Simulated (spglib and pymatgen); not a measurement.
**Dy(GaFe)$_{6}$ structure problem**

Dy(GaFe)6: orthorhombic, a = 5.0300 Å, b = 8.5242 Å, c = 8.7176 Å, α = 90.00°, β = 90.00°, γ = 90.00°.

Problem. Compute d for (-1 -1 2) and (-2 -1 3) and their interplanar angle.

Solution. d(-1 -1 2) = 3.073 Å, d(-2 -1 3) = 1.856 Å, angle between normals 11.6°; both lie in the zone [-1 -1 -1].

Problem. Compute d for (013) and (3 3 -1) and their interplanar angle.

Solution. d(013) = 2.750 Å, d(3 3 -1) = 1.425 Å, angle between normals 89.6°; both lie in the zone [-10 9 -3].

Problem. Compute d for (201) and (0 -1 2) and their interplanar angle.

Solution. d(201) = 2.416 Å, d(0 -1 2) = 3.881 Å, angle between normals 75.7°; both lie in the zone [1 -4 -2].

The structure is the DFT-relaxed one (GGA, GGA+U or r2SCAN) of Materials Project entry mp-1104284. By spglib and pymatgen, symprec 0.01 Å.
